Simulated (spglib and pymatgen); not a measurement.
# Tm2ReC2 in Pnma

Space group Pnma (No. 62); a = 6.517 Å, b = 5.036 Å, c = 9.729 Å, α = β = γ = 90.00°

```json
[
 {"atom": "Tm", "site": "4c", "symmetry": ".m.", "x": "0.3178", "y": "0.2500", "z": "0.4440"},
 {"atom": "Tm", "site": "4c", "symmetry": ".m.", "x": "0.0312", "y": "0.7500", "z": "0.2819"},
 {"atom": "Re", "site": "4c", "symmetry": ".m.", "x": "0.2762", "y": "0.2500", "z": "0.1325"},
 {"atom": "C", "site": "4c", "symmetry": ".m.", "x": "0.0420", "y": "0.2500", "z": "0.2598"},
 {"atom": "C", "site": "4c", "symmetry": ".m.", "x": "0.1731", "y": "0.2500", "z": "0.9460"}
]
```

### Question
How many optical modes are there at Γ, of which symmetry, and which show in IR and Raman spectra?

### Answer
Point group mmm, 20 atoms in the primitive cell, 60 modes. Γ = 10Ag + 5B1g + 10B2g + 5B3g + 5Au + 10B1u + 5B2u + 10B3u. Acoustic: B1u + B2u + B3u. IR active: 9B1u + 4B2u + 9B3u. Raman active: 10Ag + 5B1g + 10B2g + 5B3g. Silent: 5Au. (Labels as in phonopy's character tables, standard setting.)

### Question
Can this crystal be polar, piezoelectric or chiral, and how many independent tensor components has it?

### Answer
* **Point group**: mmm
* **Centre of inversion**: yes
* **Chiral (Sohncke) group**: no
* **Spontaneous polarisation**: forbidden
* **Dielectric tensor**: 3 independent; non-zero ε11, ε22, ε33
* **Piezoelectric tensor**: all zero
* **Elastic tensor**: 9 independent; non-zero C11, C12, C13, C22, C23, C33, C44, C55, C66

(Cartesian frame: a along x, b in the xy plane; Voigt indices.)

Structure: Materials Project mp-1105554, relaxed with DFT. Analysis: spglib and pymatgen, 0.01 Å.
